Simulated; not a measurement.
Species: C2H6N2O, SMILES `NC/N=C/O` (charge 0, multiplicity 1), formula C2H6N2O.

How many basis functions does the program with frozen-core CCSD(T)/cc-pVTZ // r2SCAN-D4/def2-TZVP use, how many core orbitals are frozen, and how many electrons are correlated?

234 basis functions and 5 frozen orbitals, which leaves 30 correlated electrons. Core time is of the order of minutes.
